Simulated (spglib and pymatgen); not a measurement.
Simulated powder pattern, Fe Kα, λ = 1.93735 Å (kinematic, ideal powder, no thermal factors, no anomalous dispersion; the 14 strongest lines at most, above 1 %, up to 2θ = 90°):

```
2θ (°)  I/Imax (%)
------  ----------
34.13          100
37.98           67
38.00           32
43.02           21
44.53           18
53.25           14
59.94           20
63.64           17
63.68           17
63.91           10
70.76           13
71.06           13
71.87           11
77.83           10
```

Q: Pick the candidate that matches the pattern.
A. DySbTe3, R3m, hexagonal axes (No. 160), a = b = 4.3561 Å, c = 31.4143 Å, α = β = 90.00°, γ = 120.00°
B. Pr2Te4O11, C2/c (No. 15), a = 12.7113 Å, b = 5.2676 Å, c = 16.4229 Å, α = γ = 90.00°, β = 105.57°
C. Dy2Te4O11, C2/c (No. 15), a = 12.3645 Å, b = 5.1130 Å, c = 16.0728 Å, α = γ = 90.00°, β = 105.75°
D. Tm2TeO2, P-3m1 (No. 164), a = b = 3.8311 Å, c = 7.0864 Å, α = β = 90.00°, γ = 120.00°

A: C, Dy2Te4O11, C2/c (No. 15), a = 12.3645 Å, b = 5.1130 Å, c = 16.0728 Å, α = γ = 90.00°, β = 105.75°

Other candidates: Tm2TeO2, DFT-relaxed, Materials Project mp-754827; DySbTe3, DFT-relaxed, Materials Project mp-1225550; Pr2Te4O11, DFT-relaxed, Materials Project mp-2980.

Coordinates from mp-510342 of the Materials Project (computed, not measured). By spglib and pymatgen, symprec 0.01 Å.
